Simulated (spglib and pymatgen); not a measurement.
Simulated powder pattern, Fe Kα, λ = 1.93735 Å (kinematic, ideal powder, no thermal factors, no anomalous dispersion; the 14 strongest lines at most, above 1 %, up to 2θ = 90°):

```tsv
2θ (°)	I/Imax (%)
18.61	82
26.79	87
28.41	100
28.51	41
29.84	59
31.20	50
32.82	42
37.02	49
39.19	95
39.27	45
40.60	62
41.98	40
50.30	25
64.25	25
```

### Question
To which candidate does the pattern belong?
(A) NiH2O2, C2/m (No. 12), a = 5.4530 Å, b = 3.1734 Å, c = 4.6188 Å, α = γ = 90.00°, β = 93.79°
(B) Tm2TeO2, P-3m1 (No. 164), a = b = 3.8311 Å, c = 7.0864 Å, α = β = 90.00°, γ = 120.00°
(C) NiH2O2, C2 (No. 5), a = 5.4763 Å, b = 3.1648 Å, c = 4.7322 Å, α = γ = 90.00°, β = 96.52°
(D) TeHO3, Pna2₁ (No. 33), a = 11.9846 Å, b = 8.3279 Å, c = 4.8350 Å, α = β = γ = 90.00°

### Answer
D, TeHO3, Pna2₁ (No. 33), a = 11.9846 Å, b = 8.3279 Å, c = 4.8350 Å, α = β = γ = 90.00°

Other candidates: NiH2O2, DFT-relaxed, Materials Project mp-625074; NiH2O2, DFT-relaxed, Materials Project mp-1180084; Tm2TeO2, DFT-relaxed, Materials Project mp-754827.

Structure: Materials Project mp-625630, relaxed with DFT. By spglib and pymatgen, symprec 0.01 Å.
